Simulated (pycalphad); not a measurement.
All values are pycalphad results on the COST 507 light-alloy database (1999) (1 atm), not direct measurements. These are 1990s assessments: newer ones move some temperatures and phases. Phase fractions are per mole of atoms.

Task: Give the equilibrium state of Al-0.1156Cr (wt.%) at 352 °C.

Result: 
```
T = 625.00 K, P = 101325 Pa, N = 1 mol of atoms
G = -21216 J/mol, H = 8610 J/mol, S = 47.72 J/(mol K)  (SER reference)
chemical potentials (J/mol): Al -21169, Cr -98356
phase             fraction      x(Al)      x(Cr)
FCC_A1              0.9967     0.9998   0.000157
AL13CR2             0.0033     0.8667     0.1333
```

Database names, with the compositions (at.%) that they take in these runs: AL13CR2: Al 87 Cr 13. FCC_A1 is fcc.
